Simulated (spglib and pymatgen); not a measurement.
Space group P6₃mc (No. 186); a = b = 4.1060 Å, c = 14.2811 Å, α = β = 90.00°, γ = 120.00°

| atom | site | symmetry | x | y | z |
|---|---|---|---|---|---|
| Dy | 2b | 3m. | 0.3333 | 0.6667 | 0.1188 |
| Dy | 2b | 3m. | 0.6667 | 0.3333 | 0.3530 |
| Ni | 2a | 3m. | 0.0000 | 0.0000 | 0.4956 |
| As | 2b | 3m. | 0.3333 | 0.6667 | 0.4826 |
| As | 2a | 3m. | 0.0000 | 0.0000 | 0.2343 |

In the conventional cell, repeated periodically, the As atom at (0.3333, 0.6667, 0.4826) of the first cell is removed; no atom relaxes.

Question: What space group results, and how do the sites split?

Answer: Trigonal, point group 3m (order 6, from 12), Pearson symbol hP9. Sites in one of the equivalent settings:

Space group P3m1 (No. 156); a = b = 4.106 Å, c = 14.281 Å, α = β = 90.00°, γ = 120.00°

| atom | site | symmetry | x | y | z |
|---|---|---|---|---|---|
| Dy | 1b | 3m. | 0.3333 | 0.6667 | 0.1188 |
| Dy | 1c | 3m. | 0.6667 | 0.3333 | 0.6188 |
| Dy | 1b | 3m. | 0.3333 | 0.6667 | 0.8530 |
| Dy | 1c | 3m. | 0.6667 | 0.3333 | 0.3530 |
| Ni | 1a | 3m. | 0.0000 | 0.0000 | 0.4956 |
| Ni | 1a | 3m. | 0.0000 | 0.0000 | 0.9956 |
| As | 1c | 3m. | 0.6667 | 0.3333 | 0.9826 |
| As | 1a | 3m. | 0.0000 | 0.0000 | 0.2343 |
| As | 1a | 3m. | 0.0000 | 0.0000 | 0.7343 |

Coordinates from mp-1206295 of the Materials Project (computed, not measured). (spglib and pymatgen; tolerance 0.01 Å.)
